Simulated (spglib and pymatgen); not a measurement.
# Rb8Zr6BeBr20 structure problem

A powder of Rb₈Zr₆BeBr₂₀ is cubic.

Simulated powder pattern, Ag Kα, λ = 0.560885 Å (kinematic, ideal powder, no thermal factors, no anomalous dispersion; the 18 strongest lines at most, above 1 %, up to 2θ = 30°):

```csv
2θ (°),I/Imax (%)
3.27,34
3.77,25
6.53,19
8.22,18
9.81,78
11.17,41
11.33,100
11.94,21
14.52,24
15.12,22
16.05,67
16.38,17
18.84,24
19.69,14
21.70,22
24.32,15
24.84,20
28.18,15
```

Question: Assign Miller indices and find the cell.

Answer: Centring F, a = 17.049 Å, b = 17.049 Å, c = 17.049 Å, α = 90.00°, β = 90.00°, γ = 90.00°. Lines: 3.27° (111), 3.77° (200), 6.53° (222), 8.22° (331), 9.81° (333)+(511), 11.17° (531), 11.33° (600)+(442), 11.94° (620), 14.52° (731)+(553), 15.12° (800), 16.05° (660)+(822), 16.38° (751)+(555), 18.84° (933)+(771), 19.69° (666)+(10 2 2), 21.70° (11 3 1)+(955), 24.32° (12 4 2)+(10 8 0), 24.84° (993)+(11 7 1), 28.18° (13 7 1)+(11 7 7). The structure behind the pattern has space group Fm-3m (No. 225); the lines alone need not fix it.

Structure: Materials Project mp-1209491, relaxed with DFT. By spglib and pymatgen, symprec 0.01 Å.
